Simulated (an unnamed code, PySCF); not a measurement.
Ways to break one bond of NC1CCCCC1:

A. NC1CCCCC1 → N[C]1CCCCC1 + H atom
B. NC1CCCCC1 → NC1[CH]CCCC1 + H atom
C. NC1CCCCC1 -> NC1C[CH]CCC1 + H atom
D. NC1CCCCC1 → [NH]C1CCCCC1 + H atom

Quantity: bond dissociation energy (enthalpy at 298 K, with B3LYP-D3(BJ) rigid-rotor harmonic-oscillator terms), kcal/mol. Structures are relaxed separately at B3LYP-D3(BJ)/def2-TZVP in the unnamed code, one conformer each, not searched for the lowest. Frequencies are from the unnamed code or PySCF. Cores are frozen in the correlated levels unless marked. UHF or UKS for open shells. Spin-orbit coupling is left out. Non-relativistic. Basis-set limits of correlation are two-point, X^-3; Hartree-Fock from the larger set. [CCSD(T)-MP2]/basis is that difference in the basis named.

```
   B3LYP-D3(BJ)/def2-TZVPD (unnamed code + dftd3)  BHLYP-D3(BJ)/def2-TZVPD (unnamed code + dftd3)  CCSD/6-31G (unnamed code)  RI-MP2/CBS(cc-pVTZ,cc-pVQZ)+[CCSD(T)-MP2]/cc-pVTZ (unnamed code)
-  ----------------------------------------  ----------------------------------------  -------------------  ----------------------------------------------------------
A                                      86.8                                      87.2                 79.6                                                           ?
B                                      97.0                                      96.5                 89.1                                                           ?
C                                      95.9                                      95.2                 87.8                                                           ?
D                                      97.4                                      95.7                 87.0                                                           ?
```

Task: Some entries are withheld; supply them.

Result: 
- A, RI-MP2/CBS(cc-pVTZ,cc-pVQZ)+[CCSD(T)-MP2]/cc-pVTZ (unnamed code): 92.2
- B, RI-MP2/CBS(cc-pVTZ,cc-pVQZ)+[CCSD(T)-MP2]/cc-pVTZ (unnamed code): 100.7
- C, RI-MP2/CBS(cc-pVTZ,cc-pVQZ)+[CCSD(T)-MP2]/cc-pVTZ (unnamed code): 99.6
- D, RI-MP2/CBS(cc-pVTZ,cc-pVQZ)+[CCSD(T)-MP2]/cc-pVTZ (unnamed code): 101.7
